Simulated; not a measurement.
## 7Li NMR of paramagnetic Li3CrSiO5

How far does Cr shift the 7Li, 29Si and 17O resonances of Li3CrSiO5 at 340 K?

Calculated with an electronic-structure code; DFT, PBEsol+U, plane-wave PAW, default files (PAW set soft_2), collinear spin, scalar-relativistic.

### 1. Starting point

The cell holds 20 atoms: 2 Cr, 2 Si, 10 O and 6 Li. Cell: a = 5.097 Å, b = 5.733 Å, c = 6.249 Å, α = 76.3°, β = 76.0°, γ = 73.5°.

The cell is a computed entry of the Materials Project; it need not be the form that is stable at ambient conditions. The atoms were relaxed beforehand at this level of theory at fixed cell, with all moments parallel.

### 2. All moments parallel

With all Cr moments parallel, the spin density at each nucleus is that of the fully magnetised paramagnet. A Hubbard U holds the open shell closer to the ion than the plain functional does, which changes how much spin reaches the ligands.

input.yaml

```yaml
crystal:
  lattice:
    - [5.097179, 0.0, 0.0]
    - [1.627402, 5.496844, 0.0]
    - [1.508023, 1.092992, 5.965054]
  atoms:
    - { symbol: Cr, position: [0.0982605999, 0.6551741356, 0.7879648507], spin: 3.0 }
    - { symbol: Cr, position: [0.9017394001, 0.3448258644, 0.2120351493], spin: 3.0 }
    - { symbol: Si, position: [0.1008178509, 0.1516970031, 0.7846676807] }
    - { symbol: Si, position: [0.8991821491, 0.8483029969, 0.2153323193] }
    - { symbol: O, position: [0.3506892072, 0.8802936977, 0.717838573] }
    - { symbol: O, position: [0.3480512215, 0.3337580583, 0.7206030052] }
    - { symbol: O, position: [0.8445539714, 0.9541869507, 0.9049844137] }
    - { symbol: O, position: [0.9971326677, 0.2439873731, 0.524418235] }
    - { symbol: O, position: [0.8431784094, 0.4213668323, 0.8943234478] }
    - { symbol: O, position: [0.1568215906, 0.5786331677, 0.1056765522] }
    - { symbol: O, position: [0.0028673323, 0.7560126269, 0.475581765] }
    - { symbol: O, position: [0.1554460286, 0.0458130493, 0.0950155863] }
    - { symbol: O, position: [0.6519487785, 0.6662419417, 0.2793969948] }
    - { symbol: O, position: [0.6493107928, 0.1197063023, 0.282161427] }
    - { symbol: Li, position: [0.4849976521, 0.7579131285, 0.0070702426] }
    - { symbol: Li, position: [0.7045901567, 0.5526015044, 0.5972905571] }
    - { symbol: Li, position: [0.6851729074, 0.0524176162, 0.603022128] }
    - { symbol: Li, position: [0.3148270926, 0.9475823838, 0.396977872] }
    - { symbol: Li, position: [0.2954098433, 0.4473984956, 0.4027094429] }
    - { symbol: Li, position: [0.5150023479, 0.2420868715, 0.9929297574] }
magnetization:
  spin_polarized: true
kpoints:
  mp_grid: { grid: [5, 4, 4] }
scf:
  lower_state_search: "off"
  occupations: { method: fermi_dirac, width: 0.02 }
hamiltonian:
  xc: pbesol
  hubbard: [{ species: Cr, l: d, u_eff: 3.7 }]
output:
  efg:
    contact_densities: true
    quadrupole_moments_barn: { Cr: -0.15, O: -0.02558, Li: -0.0401 }
  forces: false
  write_density: true
  write_potential: true
  elf: true
  volumetric_format: npy
```

Command:

```
$ dft run input.yaml --threads 8 --pin off --max-ram 16384MiB --backend cpu --events-out ev --progress --plain --runs-dir out
```

Numbers of over 12 decimals in the logs are rounded to 6 here.

The program printed:

```text
[a pick of lines, long numbers rounded; other set-up, energy and force rows are left out]
Functional definition: PBEsol
Crystal: 20 atoms, lattice volume = 167.131 Å³
Basis set: ecut = 420 eV, 3275 PW (Γ)
Symmetry: 2 space group operations
Magnetic group: BNS 2.4 (UNI 4), of the structure as read, at distance tolerance 5.5e-5 Å
k-points: 42 of 80
Functional: x = pbesol(κ = 0.804, μ = 0.123457), c = pbesol(β = 0.046)
SCF iter   1: F=—  HF=-14784.826523 eV  |F-HF|=—  |Δ(HF+E_count)|=         —  Δρ=7.22e-2 (↑7.22e-2 ↓3.11e-2)  dr2=1.45e1  dr2_m=2.03e0  M=6.000 μB ∫|m|=7.511 μB  β_m=0.30  ethr=3.10e-3  ⟨swp⟩=6.1  Hψ=25393  notcnv=0  defer=284
preconditioner: auto → Resta (q_TF=auto, 2.560 Å⁻¹)  ε∞=4.4  [insulator: Δε(μ)=1.223 eV  Ē_g=14.495 eV  σ=0.020 eV  W_gap=1.00  n_scr=44 (ndim 8)  ℏωp=26.6 eV  f_vac=0.000  D(μ)=0.00/eV (n_scr^D=0)  ε∞_Penn≈4.4]
SCF iter   2: F=—  HF=-14783.568881 eV  |F-HF|=—  |Δ(HF+E_count)|=    1.26e0  Δρ=3.18e-2 (↑3.18e-2 ↓2.69e-2)  dr2=3.87e0  dr2_m=5.49e-1  M=6.000 μB ∫|m|=7.090 μB  β_m=0.30  ethr=3.10e-3  ⟨swp⟩=2.4  Hψ=13040  notcnv=0  defer=1383
SCF iter   3: F=—  HF=-14783.752871 eV  |F-HF|=—  |Δ(HF+E_count)|=   1.84e-1  Δρ=2.07e-2 (↑2.07e-2 ↓1.74e-2)  dr2=1.23e0  dr2_m=2.50e-1  M=6.000 μB ∫|m|=7.000 μB  β_m=0.30  ethr=3.10e-3  ⟨swp⟩=2.0  Hψ=8426  notcnv=0  defer=1383
SCF iter   4: F=—  HF=-14784.071264 eV  |F-HF|=—  |Δ(HF+E_count)|=   3.18e-1  Δρ=1.48e-2 (↑1.48e-2 ↓1.29e-2)  dr2=6.85e-1  dr2_m=1.13e-1  M=6.000 μB ∫|m|=6.919 μB  β_m=0.65  ethr=1.08e-3  ⟨swp⟩=2.1  Hψ=7565  notcnv=0  defer=1333
SCF iter   5: F=—  HF=-14784.502032 eV  |F-HF|=—  |Δ(HF+E_count)|=   4.31e-1  Δρ=3.49e-3 (↑2.66e-3 ↓3.49e-3)  dr2=3.50e-2  dr2_m=2.37e-3  M=6.000 μB ∫|m|=6.694 μB  β_m=0.64  ethr=6.01e-4  ⟨swp⟩=2.4  Hψ=9655  notcnv=0  defer=1333
SCF iter   6: F=—  HF=-14784.498815 eV  |F-HF|=—  |Δ(HF+E_count)|=   3.22e-3  Δρ=2.99e-3 (↑2.99e-3 ↓8.12e-4)  dr2=2.00e-2  dr2_m=3.60e-3  M=6.000 μB ∫|m|=6.638 μB  β_m=0.64  ethr=3.07e-5  ⟨swp⟩=2.5  Hψ=13272  notcnv=0  defer=1334
SCF iter   7: F=—  HF=-14784.498064 eV  |F-HF|=—  |Δ(HF+E_count)|=   7.50e-4  Δρ=8.21e-4 (↑8.19e-4 ↓8.21e-4)  dr2=1.16e-3  dr2_m=7.25e-4  M=6.000 μB ∫|m|=6.615 μB  β_m=0.76  ethr=1.76e-5  ⟨swp⟩=2.2  Hψ=7849  notcnv=0  defer=1334
SCF iter   8: F=—  HF=-14784.498676 eV  |F-HF|=—  |Δ(HF+E_count)|=   6.12e-4  Δρ=3.14e-4 (↑3.14e-4 ↓2.11e-4)  dr2=1.74e-4  dr2_m=6.87e-5  M=6.000 μB ∫|m|=6.596 μB  β_m=0.78  ethr=1.02e-6  ⟨swp⟩=2.0  Hψ=9875  notcnv=0  defer=1334
SCF iter   9: F=—  HF=-14784.498745 eV  |F-HF|=—  |Δ(HF+E_count)|=   6.92e-5  Δρ=1.17e-4 (↑1.17e-4 ↓3.19e-5)  dr2=2.58e-5  dr2_m=4.61e-6  M=6.000 μB ∫|m|=6.585 μB  β_m=0.89  ethr=1.53e-7  ⟨swp⟩=2.0  Hψ=9565  notcnv=0  defer=1334
SCF iter  10: F=—  HF=-14784.498744 eV  |F-HF|=—  |Δ(HF+E_count)|=   8.28e-7  Δρ=4.71e-5 (↑4.71e-5 ↓2.92e-5)  dr2=7.08e-6  dr2_m=3.20e-7  M=6.000 μB ∫|m|=6.584 μB  β_m=0.83  ethr=2.26e-8  ⟨swp⟩=2.1  Hψ=8679  notcnv=0  defer=1334
SCF iter  11: F=—  HF=-14784.498743 eV  |F-HF|=—  |Δ(HF+E_count)|=   1.08e-6  Δρ=1.54e-5 (↑1.54e-5 ↓1.09e-5)  dr2=8.62e-7  dr2_m=3.65e-8  M=6.000 μB ∫|m|=6.583 μB  β_m=0.79  ethr=6.21e-9  ⟨swp⟩=2.0  Hψ=8991  notcnv=0  defer=1334
SCF iter  12: F=-14784.498743 eV  HF=-14784.498743 eV  |F-HF|=1.01e-8  |Δ(HF+E_count)|=   1.24e-7  Δρ=2.76e-6 (↑2.76e-6 ↓2.24e-6)  dr2=3.31e-8  dr2_m=1.69e-9  M=6.000 μB ∫|m|=6.583 μB  ethr=8.77e-11  ⟨swp⟩=12.1  Hψ=33796  notcnv=0
SCF 1 converged in 12 iterations: F = -14784.498743 eV  dr2 = 3.31e-8
SCF converged after 12 iterations
Magnetization: 6.0000 μB (60.0000 up, 54.0000 down)
Absolute magnetization: 6.6018 μB (∫|ρ↑−ρ↓|, with the PAW one-centre terms)
Per-site moments (μB) at R_I (Å): [(2.446134, 0.816345), (2.446134, 0.816345), (0.00722377, 0.720838), (0.00722377, 0.720838), (-0.011268, 0.731238), (-0.00873319, 0.731362), (-0.014724, 0.773596), (0.013409, 0.720838), (-0.036214, 0.771446), (-0.036214, 0.771446), (0.013409, 0.720838), (-0.014724, 0.773596), (-0.00873319, 0.731362), (-0.011268, 0.731238), (0.000379647, 0.816598), (0.00011252, 0.823899), (-0.000327672, 0.822314), (-0.000327672, 0.822314), (0.00011252, 0.823899), (0.000379647, 0.816598)]
Free energy (F): -14784.498743 eV
Fermi energy:    9.327311 eV
--- PAW observables at the nuclei: V_zz in 10²¹ V/m², potentials from the cell's mean, atoms counted from 1 ---
  atom   1  Cr V_zz =    -1.688041   η = 0.7576   by run symmetry: allowed   C_q = +6.1225 MHz
            electrostatic potential = -2856.131111 V   contact ρ = 76139.255300 e/Å³   contact ρ_s (e/Å³): all electrons -2.279529, valence +3.418089
  atom   2  Cr V_zz =    -1.688041   η = 0.7576   by run symmetry: allowed   C_q = +6.1225 MHz
            electrostatic potential = -2856.131111 V   contact ρ = 76139.255300 e/Å³   contact ρ_s (e/Å³): all electrons -2.279529, valence +3.418089
  atom   3  Si V_zz =    -0.924774   η = 0.9423   by run symmetry: allowed
            electrostatic potential = -1357.911210 V   contact ρ = 12751.955705 e/Å³   contact ρ_s (e/Å³): all electrons +0.664671, valence +0.664025
  atom   4  Si V_zz =    -0.924774   η = 0.9423   by run symmetry: allowed
            electrostatic potential = -1357.911210 V   contact ρ = 12751.955705 e/Å³   contact ρ_s (e/Å³): all electrons +0.664671, valence +0.664025
  atom   5  O  V_zz =    -5.904506   η = 0.7289   by run symmetry: allowed   C_q = +3.6521 MHz
            electrostatic potential = -623.106366 V   contact ρ = 2141.981635 e/Å³   contact ρ_s (e/Å³): all electrons -0.057042, valence -0.077361
  atom   6  O  V_zz =    -5.262297   η = 0.9799   by run symmetry: allowed   C_q = +3.2548 MHz
            electrostatic potential = -623.044053 V   contact ρ = 2141.973822 e/Å³   contact ρ_s (e/Å³): all electrons -0.058502, valence -0.073607
  atom   7  O  V_zz =    -3.361059   η = 0.7199   by run symmetry: allowed   C_q = +2.0789 MHz
            electrostatic potential = -622.548649 V   contact ρ = 2142.643754 e/Å³   contact ρ_s (e/Å³): all electrons +0.009405, valence -0.020917
  atom   8  O  V_zz =    +8.911413   η = 0.2796   by run symmetry: allowed   C_q = -5.5119 MHz
            electrostatic potential = -623.332578 V   contact ρ = 2141.137879 e/Å³   contact ρ_s (e/Å³): all electrons -0.114140, valence -0.080978
  atom   9  O  V_zz =    +2.662948   η = 0.8818   by run symmetry: allowed   C_q = -1.6471 MHz
            electrostatic potential = -622.489979 V   contact ρ = 2142.562582 e/Å³   contact ρ_s (e/Å³): all electrons -0.136914, valence -0.204140
  atom  10  O  V_zz =    +2.662948   η = 0.8818   by run symmetry: allowed   C_q = -1.6471 MHz
            electrostatic potential = -622.489979 V   contact ρ = 2142.562582 e/Å³   contact ρ_s (e/Å³): all electrons -0.136914, valence -0.204140
  atom  11  O  V_zz =    +8.911413   η = 0.2796   by run symmetry: allowed   C_q = -5.5119 MHz
            electrostatic potential = -623.332578 V   contact ρ = 2141.137879 e/Å³   contact ρ_s (e/Å³): all electrons -0.114140, valence -0.080978
  atom  12  O  V_zz =    -3.361059   η = 0.7199   by run symmetry: allowed   C_q = +2.0789 MHz
            electrostatic potential = -622.548649 V   contact ρ = 2142.643754 e/Å³   contact ρ_s (e/Å³): all electrons +0.009405, valence -0.020917
  atom  13  O  V_zz =    -5.262297   η = 0.9799   by run symmetry: allowed   C_q = +3.2548 MHz
            electrostatic potential = -623.044053 V   contact ρ = 2141.973822 e/Å³   contact ρ_s (e/Å³): all electrons -0.058502, valence -0.073607
  atom  14  O  V_zz =    -5.904506   η = 0.7289   by run symmetry: allowed   C_q = +3.6521 MHz
            electrostatic potential = -623.106366 V   contact ρ = 2141.981635 e/Å³   contact ρ_s (e/Å³): all electrons -0.057042, valence -0.077361
  atom  15  Li V_zz =    -0.241483   η = 0.1383   by run symmetry: allowed   C_q = +0.2341 MHz
            electrostatic potential = -171.024988 V   contact ρ = 93.012581 e/Å³   contact ρ_s (e/Å³): all electrons +0.008835, valence +0.008718
  atom  16  Li V_zz =    -0.090236   η = 0.4602   by run symmetry: allowed   C_q = +0.0875 MHz
            electrostatic potential = -171.107870 V   contact ρ = 92.988282 e/Å³   contact ρ_s (e/Å³): all electrons +0.006327, valence +0.006186
  atom  17  Li V_zz =    +0.076105   η = 0.1823   by run symmetry: allowed   C_q = -0.0738 MHz
            electrostatic potential = -171.432374 V   contact ρ = 93.002321 e/Å³   contact ρ_s (e/Å³): all electrons +0.001265, valence +0.001209
  atom  18  Li V_zz =    +0.076105   η = 0.1823   by run symmetry: allowed   C_q = -0.0738 MHz
            electrostatic potential = -171.432374 V   contact ρ = 93.002321 e/Å³   contact ρ_s (e/Å³): all electrons +0.001265, valence +0.001209
  atom  19  Li V_zz =    -0.090236   η = 0.4602   by run symmetry: allowed   C_q = +0.0875 MHz
            electrostatic potential = -171.107870 V   contact ρ = 92.988282 e/Å³   contact ρ_s (e/Å³): all electrons +0.006327, valence +0.006186
  atom  20  Li V_zz =    -0.241483   η = 0.1383   by run symmetry: allowed   C_q = +0.2341 MHz
            electrostatic potential = -171.024988 V   contact ρ = 93.012581 e/Å³   contact ρ_s (e/Å³): all electrons +0.008835, valence +0.008718
--- Band table (eV; the first three rows and the last of 84) ---
  k-point 0 ↑: bands = ["-64.3578", "-64.3524", "-35.8587", "-35.8505", "-35.8371", "-35.7905", "-35.7780", "-35.7749", "-35.1473", "-35.1306", "-35.0477", "-35.0345", "-34.7381", "-34.7235", "-11.9499", "-10.5628", "-10.0101", "-9.8619", "-9.6575", "-9.6464", "-9.1911", "-9.0899", "-9.0889", "-8.9561", "-0.0837", "0.1991", "1.6078", "1.8610", "2.0058", "2.1219", "2.2624", "2.6364", "2.6621", "3.0854", "3.5271", "3.5 [...]
  k-point 1 ↑: bands = ["-64.3578", "-64.3523", "-35.8584", "-35.8510", "-35.8366", "-35.7909", "-35.7779", "-35.7749", "-35.1472", "-35.1306", "-35.0481", "-35.0341", "-34.7383", "-34.7233", "-11.8960", "-10.6907", "-9.9893", "-9.8967", "-9.6984", "-9.5440", "-9.1486", "-9.1054", "-9.0898", "-8.9576", "-0.1740", "0.3385", "1.5748", "1.6948", "1.9942", "2.1023", "2.4261", "2.6189", "2.9592", "3.1640", "3.3069", "3.76 [...]
  k-point 2 ↑: bands = ["-64.3578", "-64.3523", "-35.8582", "-35.8514", "-35.8360", "-35.7914", "-35.7778", "-35.7749", "-35.1471", "-35.1306", "-35.0485", "-35.0338", "-34.7385", "-34.7230", "-11.8326", "-10.8186", "-9.9586", "-9.9282", "-9.7152", "-9.4946", "-9.1256", "-9.1096", "-9.0343", "-9.0010", "-0.2457", "0.4485", "1.6146", "1.7835", "1.8212", "2.2397", "2.3428", "2.4831", "3.0018", "3.2384", "3.4403", "3.78 [...]
  k-point 41 ↓: bands = ["-61.3365", "-61.3304", "-35.1426", "-35.1307", "-35.0424", "-35.0370", "-34.7345", "-34.7267", "-32.9829", "-32.9825", "-32.8837", "-32.8228", "-32.7271", "-32.7230", "-11.7053", "-10.5835", "-10.1496", "-9.8800", "-9.8264", "-9.6281", "-9.1898", "-9.0925", "-9.0038", "-8.8765", "0.2852", "1.0461", "1.9067", "2.0800", "2.4332", "2.5841", "2.6967", "2.9377", "3.2664", "3.4409", "3.9401", "4.0 [...]
Occupation matrices written to <dir>
```

Wall time 13 s (8 threads of Intel Xeon at 2.60GHz (Ice Lake), shared host); peak memory 1.7 GiB; 93 s of CPU time.

The cell holds 6.00 μB on 2 Cr, so S = 1.50. The contact field is B = (2μ₀/3) μB ρ_s, 7.769 T for 1 e/Å³, and A_iso = γB/(2πS) sums over all ions. The valence part leaves out the polarisation of the shells that the files keep in the core (H has none; for Li and Na most or all inner electrons count as valence):

| site | atom | atoms in cell | links to Cr | field (T) | valence part (T) | A_iso (MHz) |
| --- | --- | --- | --- | --- | --- | --- |
| Li(1) | 15 | 2 | 5 Cr through links of 85 to 90° (4), 94 to 97° (2) and 166 to 169° (2) | 0.0686 | 0.0677 | 0.757 |
| Li(2) | 16 | 2 | 4 Cr through links of 85 to 88° (6) and 167° (1) | 0.0492 | 0.0481 | 0.542 |
| Li(3) | 17 | 2 | 4 Cr through links of 85 to 89° (4) and 165° (2) | 0.00982 | 0.00939 | 0.108 |
| Si | 3 | 2 | 4 Cr through links of 94 to 100° (6) and 176° (1) | 5.16 | 5.16 | -29.1 |
| O(1) | 5 | 2 | bonded to 1 Cr at 1.98 Å | -0.443 | -0.601 | 1.71 |
| O(2) | 6 | 2 | bonded to 1 Cr at 1.99 Å | -0.455 | -0.572 | 1.75 |
| O(3) | 7 | 2 | bonded to 1 Cr at 2.01 Å | 0.0731 | -0.163 | -0.281 |
| O(4) | 8 | 2 | bonded to 1 Cr at 2.04 Å | -0.887 | -0.629 | 3.41 |
| O(5) | 9 | 2 | bonded to 2 Cr at 2.01 to 2.02 Å | -1.06 | -1.59 | 4.09 |

Spin density in the bc plane at fractional x = 0.315, with atoms of O and Li within 0.2 Å of it.

Values in e/Å³, 17 rows by 16 columns, each cell a mean:
```
 0.00  0.00  0.00  0.00  0.00  0.00  0.00  0.00  0.01  0.01  0.00  0.00  0.00  0.00  0.00  0.00
 0.00  0.00  0.00  0.00  0.00  0.00  0.00  0.01  0.03  0.04  0.03  0.01  0.00  0.00  0.00  0.00
 0.00  0.00  0.00  0.00  0.01  0.00 -0.01  0.01  0.05  0.09  0.07  0.02  0.00  0.00  0.01  0.01
 0.00  0.00  0.00  0.00  0.01  0.01 -0.05  0.00  0.05  0.12  0.12  0.04 -0.01 -0.04  0.00  0.01
 0.00  0.00  0.00  0.00  0.00  0.00 -0.10 -0.03  0.03  0.10  0.12  0.05 -0.01 -0.09 -0.04  0.01
 0.00  0.00  0.00  0.00  0.01  0.03 -0.02 -0.02  0.02  0.06  0.08  0.04  0.01 -0.02  0.00  0.02
 0.00  0.00  0.00  0.00  0.00  0.01  0.00  0.00  0.01  0.02  0.04  0.03  0.01  0.00  0.00  0.01
 0.00  0.00  0.00  0.00  0.00  0.00  0.00  0.00  0.00  0.01  0.01  0.01  0.00  0.00  0.00  0.00
 0.00  0.00  0.00  0.00  0.00  0.00  0.00  0.00  0.00  0.00  0.00  0.00  0.00  0.00  0.00  0.00
 0.00  0.00  0.00  0.00  0.00  0.00  0.00  0.00  0.00  0.00  0.00  0.00  0.00  0.00  0.00  0.00
 0.00  0.00  0.00  0.00  0.00  0.00  0.00  0.00  0.00  0.00  0.00  0.00  0.00  0.00  0.00  0.00
 0.00  0.00  0.00  0.00  0.00  0.00  0.00  0.00  0.00  0.00  0.00  0.00  0.00  0.00  0.00  0.00
 0.00  0.00  0.00  0.00  0.00  0.00  0.00  0.00  0.00  0.00  0.00  0.00  0.00  0.00  0.00  0.00
 0.00  0.00  0.00  0.00  0.00  0.00  0.00  0.00  0.00  0.00  0.00  0.00  0.00  0.00  0.00  0.00
 0.00  0.00  0.00  0.00  0.00  0.00  0.00  0.00  0.01  0.01  0.00  0.00  0.00  0.00  0.00  0.00
 0.00  0.00  0.00  0.00  0.00  0.00  0.00  0.00  0.01  0.00  0.00  0.00  0.00  0.00  0.00  0.00
 0.00  0.00  0.00  0.00  0.00  0.00  0.00  0.00  0.00  0.00  0.00  0.00  0.00  0.00  0.00  0.00
```
Columns run along b (5.7 Å), rows up along c (6.2 Å). Atoms in or near the plane, at fractional coordinates: O at (0.88, 0.72), O at (0.33, 0.72), Li at (0.95, 0.40), Li at (0.45, 0.40).

(Part 1 of 2 ends here.)

[Logs are printed without paths, hosts, clocks, repeated set-up lines and the standing remarks that a program may print on its own settings, such as how far it seeks lower states.]

[Hosts, paths, dates, database ids (printed as entryN), source tags and the programs' standing remarks are cut or masked in the printed files.]
